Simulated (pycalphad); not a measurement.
Phase fractions of Y-70.1Mg (at.%)

Source of the numbers: pycalphad with the COST 507 light-alloy database (1999); pressure 1 atm. The database dates from 1999; later assessments differ in places, in temperatures and in the compounds included. Phase fractions are per mole of atoms. Kinetics are ignored, which matters at the lower temperatures.

```json
[
 {"T (K)": "1130", "liquid": "1.000", "MGY_GAMMA": "-", "MG2Y": "-", "MG24Y5": "-"},
 {"T (K)": "1050", "liquid": "0.480", "MGY_GAMMA": "-", "MG2Y": "0.520", "MG24Y5": "-"},
 {"T (K)": "970", "liquid": "0.237", "MGY_GAMMA": "-", "MG2Y": "0.763", "MG24Y5": "-"},
 {"T (K)": "890", "liquid": "0.184", "MGY_GAMMA": "-", "MG2Y": "0.816", "MG24Y5": "-"},
 {"T (K)": "810", "liquid": "-", "MGY_GAMMA": "-", "MG2Y": "0.796", "MG24Y5": "0.204"},
 {"T (K)": "730", "liquid": "-", "MGY_GAMMA": "-", "MG2Y": "0.793", "MG24Y5": "0.207"},
 {"T (K)": "650", "liquid": "-", "MGY_GAMMA": "-", "MG2Y": "0.791", "MG24Y5": "0.209"},
 {"T (K)": "570", "liquid": "-", "MGY_GAMMA": "-", "MG2Y": "0.789", "MG24Y5": "0.211"},
 {"T (K)": "490", "liquid": "-", "MGY_GAMMA": "-", "MG2Y": "0.788", "MG24Y5": "0.212"},
 {"T (K)": "410", "liquid": "-", "MGY_GAMMA": "-", "MG2Y": "0.787", "MG24Y5": "0.213"}
]
```

Database names, with the compositions (at.%) that they take in these runs: MGY_GAMMA: Mg 52 Y 48; MG2Y: Mg 67 Y 33; MG24Y5: Mg 83 Y 16.
